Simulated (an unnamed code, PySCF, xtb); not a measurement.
Isomers of C2H6O2Si: 1 is O=C(O)C[SiH3], 2 is O=CCO[SiH3]; one conformer of each (the lowest of an xTB search), B3LYP-D3(BJ)/def2-TZVP minima.
Isomer 1 (charge 0, multiplicity 1):
```tsv
atom	x (Å)	y (Å)	z (Å)
O	-1.6855	-0.3009	1.4114
C	-1.2388	-0.2029	0.2974
O	-1.8677	0.5032	-0.6763
C	0.0536	-0.7804	-0.1797
Si	1.5025	0.4300	0.0265
H	-2.6731	0.8702	-0.2795
H	0.2726	-1.6702	0.4096
H	-0.0126	-1.0475	-1.2349
H	2.7363	-0.2517	-0.4262
H	1.2748	1.6376	-0.7965
H	1.6379	0.8125	1.4482
```
Isomer 2 (charge 0, multiplicity 1):
```xyz
11

O     -0.5232    -0.9773     1.3483
C     -1.3574    -0.5525     0.5926
C     -1.0363     0.2973    -0.6041
O      0.3097     0.5731    -0.7980
Si     1.6879     0.1617     0.0338
H     -2.4357    -0.7673     0.7378
H     -1.4538    -0.2136    -1.4847
H     -1.6085     1.2314    -0.5000
H      1.7272     0.7150     1.4040
H      1.9506    -1.2929     0.0416
H      2.7393     0.8250    -0.7715
```

No zero-point or thermal terms.

Rows in 6-31G* carry no dispersion term and start afresh at each structure (6-31G* with six Cartesian d functions).

Programs: unnamed code (Gaussian orbitals); PySCF for 6-31G* rows, the dispersion terms; xtb for the GFN methods. Each number belongs to the level named beside it.

Task: What electronic energy of isomer 2 less that of isomer 1 does M06-2X/6-31G* give?

Result: 7.0 kcal/mol

Task: Give the electronic energy of isomer 2 less that of isomer 1 at the level PBE0-D3(BJ)/def2-TZVPP.

Result: 11.8 kcal/mol

Task: Estimate the electronic energy of isomer 2 less that of isomer 1 that GFN2-xTB returns for this input.

Result: -8.1 kcal/mol

The unnamed code is a first-principles code.
